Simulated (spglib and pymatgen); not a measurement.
## Sr3ZnIrO6: a form to analyse

```cif
data_Ir6O36Sr18Zn6
_chemical_formula_sum 'Sr18 Zn6 Ir6 O36'
_space_group_name_H-M_alt 'R-3c :H'
_space_group_IT_number 167
_space_group_name_Hall '-R 3 2"c'
_cell_length_a 9.68596
_cell_length_b 9.68596
_cell_length_c 11.41977
_cell_angle_alpha 90.000
_cell_angle_beta 90.000
_cell_angle_gamma 120.000
loop_
_atom_site_label
_atom_site_type_symbol
_atom_site_symmetry_multiplicity
_atom_site_Wyckoff_symbol
_atom_site_fract_x
_atom_site_fract_y
_atom_site_fract_z
_atom_site_occupancy
Sr1 Sr 18 e 0.36230 0.36230 0.75000 1
Zn1 Zn 6 a 0.00000 0.00000 0.25000 1
Ir1 Ir 6 b 0.00000 0.00000 0.00000 1
O1 O 36 f 0.17187 0.01865 0.11281 1
```

Problem. Compute the powder pattern for Cu Kα radiation (λ = 1.54184 Å).

Solution. Simulated powder pattern, Cu Kα, λ = 1.54184 Å (kinematic, ideal powder, no thermal factors, no anomalous dispersion; the 30 strongest lines at most, above 1 %, up to 2θ = 90°):

```tsv
2θ (°)	I/Imax (%)	hkl
18.32	42	(1 1 -2 0)
18.80	39	(0 1 -1 2)
29.85	43	(1 1 -2 3)
32.01	100	(3 0 -3 0)
32.30	8.9	(1 2 -3 2)
33.15	12	(1 0 -1 4)
38.13	29	(0 2 -2 4)
39.53	8.1	(1 3 -4 1)
41.93	17	(3 1 -4 2)
42.62	37	(2 1 -3 4)
44.34	26	(2 2 -4 3)
46.11	5.3	(0 4 -4 2)
49.82	7.3	(4 1 -5 0)
50.61	13	(1 3 -4 4)
51.60	14	(1 1 -2 6)
55.72	9.0	(1 4 -5 3)+(4 1 -5 3)
57.05	17	(3 3 -6 0)
57.78	25	(3 2 -5 4)
60.62	4.8	(4 2 -6 2)
62.02	8.8	(2 2 -4 6)
64.42	8.7	(0 5 -5 4)
66.93	13	(6 0 -6 0)
67.59	4.6	(2 4 -6 4)
69.57	5.0	(2 0 -2 8)
70.21	4.9	(3 4 -7 2)
70.70	5.4	(5 1 -6 4)
71.51	9.7	(1 4 -5 6)+(4 1 -5 6)
72.64	5.6	(1 2 -3 8)
84.51	6.9	(2 3 -5 8)
88.49	12	(3 5 -8 4)+(7 0 -7 4)
```

Structure: Materials Project mp-6723, relaxed with DFT. By spglib and pymatgen, symprec 0.01 Å.
